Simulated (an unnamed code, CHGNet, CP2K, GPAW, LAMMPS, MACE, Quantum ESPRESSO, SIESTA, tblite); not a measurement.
# GPAW on amorphous 32Ga2O3-68GeO2 (mol %) (69 atoms): settings against a plane-wave reference, part 2 of 2

Aim: run amorphous 32Ga2O3-68GeO2 (mol %) (69 atoms) in GPAW and see how near its forces come to a plane-wave reference.

Program: GPAW 26.7.0; the method stands at each step. Banners, paths, timers and routine set-up lines are dropped from the logs unmarked, and long logs keep their key lines alone; longer cuts are marked.

So far. Step 2 (PBE, LCAO dzp, h 0.18 Å): Forces lie 45 % from the reference's. Step 3 (RPBE, LCAO dzp, h 0.18 Å): Against the first run (45 %), the force difference from the reference is 52 %; the model has changed, so this is no error of the program alone.

### 4. PBE, LCAO sz(dzp), h 0.18 Å

Method: Kohn-Sham DFT, PBE, PAW, atomic orbitals (sz(dzp)).

File run.py:

```python
import numpy as np
from ase.io import read
from gpaw import GPAW, FermiDirac

atoms = read("structure.xyz")
atoms.calc = GPAW(
    mode="lcao",
    basis="sz(dzp)",
    h=0.18,
    xc="PBE",
    kpts={"size": (1, 1, 1), "gamma": True},
    occupations=FermiDirac(0.05),
    maxiter=200,
    symmetry={"point_group": False},
    txt="gpaw.txt",
)
energy = atoms.get_potential_energy(force_consistent=True)
forces = atoms.get_forces()
print(f"energy {energy:.6f} eV")
print("forces (eV/A)")
for i, (a, f) in enumerate(zip(atoms, forces)):
    print(f"{i:4d} {a.symbol:2s} {f[0]:10.5f} {f[1]:10.5f} {f[2]:10.5f}")
print(f"Fermi level {atoms.calc.get_fermi_level():.4f} eV")
for k in range(len(atoms.calc.get_ibz_k_points())):
    for s in range(atoms.calc.get_number_of_spins()):
        e = atoms.calc.get_eigenvalues(kpt=k, spin=s)
        n = np.searchsorted(e, atoms.calc.get_fermi_level())
        print(f"k {k} spin {s} levels about the Fermi level:", np.round(e[max(n - 6, 0):n], 4).tolist(), "|", np.round(e[n:n + 6], 4).tolist())
```

File structure.xyz:

```xyz
69
Lattice="10.32770 0.00000 0.00000 0.00000 10.32770 0.00000 0.00000 0.00000 10.32770" Properties=species:S:1:pos:R:3 pbc="T T T"
[... 69 atom lines left out: the same atoms as in the first run ...]
```

The run is started by

```sh
$ OMP_NUM_THREADS=1 python run.py > output.txt
```

The log of the run:

```text
energy -334.292386 eV
forces (eV/A)
   0 Ga    0.30495   -0.55638    0.83251
   1 Ga   -0.30143    0.83145    0.05838
   2 Ga    0.01699    0.27924    0.14545
   3 Ga   -0.47645    0.72374    0.04766
   4 Ga    0.10171   -0.36103    0.70485
   5 Ga   -0.35642   -0.86313    1.03453
   6 Ga   -1.05251    0.19340    0.30721
   7 Ga   -0.04216    0.02520    0.14649
   8 Ga    0.82792    0.15132   -1.16445
   9 Ga    1.09700    0.28563    0.06674
  10 Ga   -0.17291    0.13188    0.09271
  11 Ga    0.10801   -0.20045    0.58076
  12 Ge    0.29851    1.38208    0.89638
  13 Ge    0.27896   -1.33622   -1.21333
  14 Ge   -0.15675   -1.27273   -0.86033
  15 Ge   -0.76273    0.28879    0.22837
  16 Ge    0.14606    1.02595    2.15638
  17 Ge   -1.07458   -0.07787   -0.47872
  18 Ge   -0.58210   -1.14705    0.61438
  19 Ge    0.83472   -0.20742    0.02645
  20 Ge    0.07712   -1.11375    1.02837
  21 Ge   -0.12658   -0.82645   -1.61747
  22 Ge    0.45739    1.40051   -1.61130
  23 Ge    0.79325    2.04397    0.22227
[...]
61 O     0.60818    0.02408   -0.05121
  62 O     0.00283    0.10984   -0.44281
  63 O    -3.50332    0.04560   -0.17665
  64 O    -0.45708    2.76200   -1.01147
  65 O    -1.96846   -2.92140    0.82305
  66 O    -0.02649   -0.29310    0.86516
  67 O    -1.25339   -2.38104   -2.82468
  68 O     0.76594    0.24076   -0.13359
Fermi level 2.7143 eV
k 0 spin 0 levels about the Fermi level: [2.0832, 2.1869, 2.2482, 2.281, 2.3598, 2.5323] | [2.894, 4.6735, 4.974, 5.2423, 5.2869, 5.5195]
```

gpaw.txt:

```text
Input parameters:
  mode=LCAO(),
  basis={'default': 'sz(dzp)'},
  h=0.18,
  kpts=MonkhorstPack(size=(1, 1, 1), gamma=True),
  maxiter=200,
  occupations=Occupations(name='fermi-dirac', width=0.05, fixmagmom=False),
  symmetry=Symmetry(point_group=False),
  xc=XC(name='PBE')
Unit cell  # Å
| periodic |         x |         y |         z |   lengths |    angles |
[... lines left out ...]
  Fermi-Dirac:
[... lines left out ...]
convergence criteria:
- Maximum [total energy] change in last 3 cyles: 0.0005 eV / valence electron
[... lines left out ...]
Converged in 15 steps
[... lines left out ...]
  Free energy:    -334.292386
  Extrapolated:   -334.279786
dipole moment: (3.476373, 54.738755, -3.134173)  # |e|*Ang
Fermi level: 2.714
Eigenvalues  # (at kpt = [0.000, 0.000, 0.000])
| band index |      eig [eV] | occ [0-2] |
|------------|---------------|-----------|
|          0 |       -18.083 |     2.000 |
|        ... |               |           |
|        168 |         2.003 |     2.000 |
|        169 |         2.014 |     2.000 |
[...]
|        183 |         5.702 |     0.000 |
|        ... |               |           |
|        215 |        10.317 |     0.000 |
Gap: 0.362 eV
Transition (v -> c):
  (s=0, k=0, n=175, [0.00, 0.00, 0.00]) -> (s=0, k=0, n=176, [0.00, 0.00, 0.00])
No difference between direct/indirect transitions
```

Compared with the plane-wave run:

```yaml
r_m_s_force_component: 1.274 eV/Å
r_m_s_difference_of_force_components: 619.4 meV/Å
longest_difference_of_force_vectors: 2127 meV/Å
force_difference_over_r_m_s_force: 74.66 %
slope_of_forces_against_the_reference_s: 1.401
correlation_of_force_components: 0.9121
spacing_of_highest_filled_and_lowest_empty_level: 0.3617 eV
gap_difference: -0.4903 eV
```

This is a coarse setting, run to see what it loses.

Against the first run (45 %), the force difference from the reference is 75 %, with 276 basis functions against 897: the smaller basis costs accuracy.

The forces add up to 0.63 eV/Å instead of zero, usually a sign of too coarse a grid.

### 5. The ladder

Differences are against the plane-wave reference, forces as r.m.s. over components; share is that over the reference's r.m.s. force, slope the least-squares factor from reference forces to these. Total energies of different programs have different zeros and aren't compared.

```csv
run,"Δ force, r.m.s. (meV/Å)",share (%),slope,Δ gap (eV)
reference,-,-,-,-
"GPAW PBE, LCAO dzp, h 0.18 Å",376,45.3,1.224,-0.120
"GPAW RPBE, LCAO dzp, h 0.18 Å",428,51.5,1.255,-0.0536
"GPAW PBE, LCAO sz(dzp), h 0.18 Å (coarse)",619,74.7,1.401,-0.490
```

Rows marked coarse were listed beforehand as settings not expected to be converged; some can still land near the reference.

### 6. Summary of results

* nearest in forces: GPAW PBE, LCAO dzp, h 0.18 Å, 45 %

What this shows: The PBE run in local orbitals, coarse settings apart, differs by 45 % (GPAW PBE, LCAO dzp, h 0.18 Å); basis, grid and potentials can all enter, and differences of this size make the forces unusable. Rows with another functional or a dispersion term differ by 52 % (GPAW RPBE, LCAO dzp, h 0.18 Å), which mixes the change of model with differences of basis and potentials. Runs with settings chosen to be coarse differ by 75 % (GPAW PBE, LCAO sz(dzp), h 0.18 Å), their programs' other errors included. At the same functional, gaps differ from the reference's 0.852 eV by between -0.49 and -0.12 eV. The potentials hold different valence shells: 602 electrons in the reference, 352 in GPAW; this bears on differences. GPAW's setups keep the filled d shell of Ga and Ge in the core. GPAW's Ga setup keeps the 3d shell in the core. The quench rate of 20 K/ps is many orders above laboratory rates, so the cell is likely richer in defects and strain than a real sample. The network of bonds at the start is that of the classical potential that made the cell, and needn't be the one that DFT or experiment would give. The reference's pressure of -2.9 GPa belongs to a cell and atoms that aren't relaxed at this level. The electronic-structure runs sample only Γ, in a cell whose shortest periodic width is 10 Å.

[Also dropped from logs without a mark: logging warnings of Python, and SIESTA's first energy breakdown and zero terms.]

[Logs are printed without paths, hosts, clocks, repeated set-up lines and the standing remarks that a program may print on its own settings, such as how far it seeks lower states.]

[Hosts, paths, dates, database ids (printed as entryN), source tags and the programs' standing remarks are cut or masked in the printed files.]

[This study's Quantum ESPRESSO runs used version 7.5.]
